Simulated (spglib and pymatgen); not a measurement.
```cif
data_Lu2O16Rb2S4
_chemical_formula_sum 'Rb2 Lu2 S4 O16'
_space_group_name_H-M_alt 'P2/c'
_space_group_IT_number 13
_space_group_name_Hall '-P 2yc'
_cell_length_a 8.90517
_cell_length_b 5.11676
_cell_length_c 7.71479
_cell_angle_alpha 90.000
_cell_angle_beta 95.279
_cell_angle_gamma 90.000
loop_
_atom_site_label
_atom_site_type_symbol
_atom_site_symmetry_multiplicity
_atom_site_Wyckoff_symbol
_atom_site_fract_x
_atom_site_fract_y
_atom_site_fract_z
_atom_site_occupancy
Rb1 Rb 2 f 0.50000 0.18861 0.75000 1
Lu1 Lu 2 e 0.00000 0.10463 0.75000 1
S1 S 4 g 0.21101 0.32099 0.15510 1
O1 O 4 g 0.17029 0.59300 0.20068 1
O2 O 4 g 0.35373 0.31716 0.07726 1
O3 O 4 g 0.08090 0.20408 0.03791 1
O4 O 4 g 0.21420 0.14861 0.31244 1
```

Question: How many optical modes are there at Γ, of which symmetry, and which show in IR and Raman spectra?

Answer: Point group 2/m, 24 atoms in the primitive cell, 72 modes. Γ = 17Ag + 19Bg + 17Au + 19Bu. Acoustic: Au + 2Bu. IR active: 16Au + 17Bu. Raman active: 17Ag + 19Bg. Silent: none. (Labels as in phonopy's character tables, standard setting.)

Question: Can this crystal be polar, piezoelectric or chiral, and how many independent tensor components has it?

Answer: 
```
Property                                                                                                     Value
------------------------  ----------------------------------------------------------------------------------------
Point group                                                                                                    2/m
Centre of inversion                                                                                            yes
Chiral (Sohncke) group                                                                                          no
Spontaneous polarisation                                                                                 forbidden
Dielectric tensor                                                       4 independent; non-zero ε11, ε22, ε33, ε13
Piezoelectric tensor                                                                                      all zero
Elastic tensor            13 independent; non-zero C11, C12, C13, C15, C22, C23, C25, C33, C35, C44, C46, C55, C66
```

(Cartesian frame: b along y, a along x; Voigt indices.)

The structure is the DFT-relaxed one (GGA, GGA+U or r2SCAN) of Materials Project entry mp-554774. Analysis: spglib and pymatgen, 0.01 Å.
